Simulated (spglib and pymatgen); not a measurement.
**RbMgF₃: a form to analyse**

```cif
data_F3MgRb
_chemical_formula_sum 'Rb1 Mg1 F3'
_space_group_name_H-M_alt 'Pm-3m'
_space_group_IT_number 221
_space_group_name_Hall '-P 4 2 3'
_cell_length_a 4.05693
_cell_length_b 4.05693
_cell_length_c 4.05693
_cell_angle_alpha 90.000
_cell_angle_beta 90.000
_cell_angle_gamma 90.000
loop_
_atom_site_label
_atom_site_type_symbol
_atom_site_symmetry_multiplicity
_atom_site_Wyckoff_symbol
_atom_site_fract_x
_atom_site_fract_y
_atom_site_fract_z
_atom_site_occupancy
Rb1 Rb 1 a 0.00000 0.00000 0.00000 1
Mg1 Mg 1 b 0.50000 0.50000 0.50000 1
F1 F 3 c 0.00000 0.50000 0.50000 1
```

Q: With the formal charges Rb +1, Mg +2, F -1, give the electrostatic site potentials and the Ewald energy per formula unit.

A: Ewald energy -43.93 eV per RbMgF3 (-4239 kJ/mol). Potentials: Rb (1a) -9.56 V, Mg (1b) -21.97 V, F (3c) 11.46 V (zero of potential: the cell average). This is the point-charge term alone, without repulsion, polarisation or covalency.

Coordinates from mp-8402 of the Materials Project (computed, not measured). (spglib and pymatgen; tolerance 0.01 Å.)
